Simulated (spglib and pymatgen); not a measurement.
# Ti(AlBr4)2: a form to analyse

Space group C2/c (No. 15); a = 19.0628 Å, b = 8.6884 Å, c = 12.5780 Å, α = γ = 90.00°, β = 128.48°

| atom | site | symmetry | x | y | z |
|---|---|---|---|---|---|
| Ti | 4e | 2 | 0.0000 | 0.0027 | 0.7500 |
| Al | 8f | 1 | 0.0835 | 0.2421 | 0.0285 |
| Br | 8f | 1 | 0.1561 | 0.4622 | 0.0507 |
| Br | 8f | 1 | 0.1475 | 0.0174 | 0.0150 |
| Br | 8f | 1 | 0.0826 | 0.2257 | 0.2160 |
| Br | 8f | 1 | 0.0629 | 0.2277 | 0.6794 |

**Question.** List the spots of the zero-order Laue zone for the beam along [011].

**Answer.** one of each Friedel pair, out to 0.54 1/Å (kinematic intensities, thin crystal, no double diffraction; above 0.5 % of the strongest):

```json
[
 {"hkl": "200", "g (1/Å)": "0.134", "d (Å)": "7.461", "I (%)": "28"},
 {"hkl": "1 1 -1", "g (1/Å)": "0.140", "d (Å)": "7.146", "I (%)": "2.2"},
 {"hkl": "1 -1 1", "g (1/Å)": "0.191", "d (Å)": "5.233", "I (%)": "5.7"},
 {"hkl": "3 1 -1", "g (1/Å)": "0.196", "d (Å)": "5.092", "I (%)": "11"},
 {"hkl": "400", "g (1/Å)": "0.268", "d (Å)": "3.731", "I (%)": "32"},
 {"hkl": "2 2 -2", "g (1/Å)": "0.280", "d (Å)": "3.573", "I (%)": "5.5"},
 {"hkl": "0 2 -2", "g (1/Å)": "0.307", "d (Å)": "3.257", "I (%)": "36"},
 {"hkl": "4 2 -2", "g (1/Å)": "0.314", "d (Å)": "3.189", "I (%)": "100"},
 {"hkl": "6 2 -2", "g (1/Å)": "0.393", "d (Å)": "2.546", "I (%)": "2.7"},
 {"hkl": "5 -1 1", "g (1/Å)": "0.422", "d (Å)": "2.369", "I (%)": "4.1"},
 {"hkl": "7 1 -1", "g (1/Å)": "0.429", "d (Å)": "2.329", "I (%)": "0.5"},
 {"hkl": "5 3 -3", "g (1/Å)": "0.444", "d (Å)": "2.251", "I (%)": "7.1"},
 {"hkl": "1 -3 3", "g (1/Å)": "0.492", "d (Å)": "2.033", "I (%)": "2.8"},
 {"hkl": "7 3 -3", "g (1/Å)": "0.504", "d (Å)": "1.983", "I (%)": "0.7"},
 {"hkl": "800", "g (1/Å)": "0.536", "d (Å)": "1.865", "I (%)": "2.8"}
]
```

The structure is the DFT-relaxed one (GGA, GGA+U or r2SCAN) of Materials Project entry mp-541826. Analysis: spglib and pymatgen, 0.01 Å.
